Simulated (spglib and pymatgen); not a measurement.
**Zr₄Co₄Ge₇: one structure**

This cell was written in a non-standard basis with a shifted origin.

```yaml
crystal:
  lattice:
    - [-6.58700, -6.58700, 2.60237]
    - [-6.58700, 6.58700, -2.60237]
    - [0.00000, 0.00000, -5.20474]
  atoms:
    - { symbol: Co, position: [0.73503, 0.03578, 0.59581] }
    - { symbol: Co, position: [0.73503, 0.03578, 0.09581] }
    - { symbol: Co, position: [0.43891, 0.33190, 0.29969] }
    - { symbol: Co, position: [0.73503, 0.62802, 0.29969] }
    - { symbol: Co, position: [0.03115, 0.33190, 0.59581] }
    - { symbol: Co, position: [0.03115, 0.33190, 0.09581] }
    - { symbol: Co, position: [0.43891, 0.33190, 0.79969] }
    - { symbol: Co, position: [0.73503, 0.62802, 0.79969] }
    - { symbol: Ge, position: [0.65157, 0.83190, 0.40602] }
    - { symbol: Ge, position: [0.82884, 0.23809, 0.79156] }
    - { symbol: Ge, position: [0.94127, 0.12566, 0.40399] }
    - { symbol: Ge, position: [0.52879, 0.12566, 0.69775] }
    - { symbol: Ge, position: [0.23503, 0.83190, 0.94712] }
    - { symbol: Ge, position: [0.23503, 0.83190, 0.44838] }
    - { symbol: Ge, position: [0.64122, 0.23809, 0.19775] }
    - { symbol: Ge, position: [0.23503, 0.24844, 0.98948] }
    - { symbol: Ge, position: [0.81849, 0.83190, 0.98948] }
    - { symbol: Ge, position: [0.64122, 0.42571, 0.60394] }
    - { symbol: Ge, position: [0.94127, 0.53814, 0.69775] }
    - { symbol: Ge, position: [0.52879, 0.53814, 0.99151] }
    - { symbol: Ge, position: [0.23503, 0.41536, 0.40602] }
    - { symbol: Ge, position: [0.82884, 0.42571, 0.19775] }
    - { symbol: Zr, position: [0.43145, 0.63548, 0.39417] }
    - { symbol: Zr, position: [0.23503, 0.10996, 0.55872] }
    - { symbol: Zr, position: [0.51309, 0.83190, 0.83678] }
    - { symbol: Zr, position: [0.03861, 0.63548, 0.19775] }
    - { symbol: Zr, position: [0.23503, 0.55384, 0.83678] }
    - { symbol: Zr, position: [0.43145, 0.02832, 0.19775] }
    - { symbol: Zr, position: [0.03861, 0.02832, 0.00133] }
    - { symbol: Zr, position: [0.95697, 0.83190, 0.55872] }
```

**Question.** What is the symmetry of this crystal? Give space group, standard cell and sites.

**Answer.** Tetragonal, point group 4/mmm, Pearson symbol tI60; the primitive cell holds 30 atoms. Sites, in one of the equivalent choices of origin:

Space group I4/mmm (No. 139); a = b = 13.174 Å, c = 5.205 Å, α = β = γ = 90.00°

```csv
atom,site,symmetry,x,y,z
Zr,8h,m.2m,0.1390,0.1390,0.0000
Zr,8j,m2m.,0.0000,0.1964,0.5000
Co,16k,..2,0.1481,0.3519,0.2500
Ge,8h,m.2m,0.2917,0.2917,0.0000
Ge,8i,m2m.,0.0000,0.2938,0.0000
Ge,8j,m2m.,0.0938,0.5000,0.0000
Ge,4e,4mm,0.0000,0.0000,0.2494
```

The structure is the DFT-relaxed one (GGA, GGA+U or r2SCAN) of Materials Project entry mp-22233. Worked out with spglib and pymatgen to 0.01 Å.
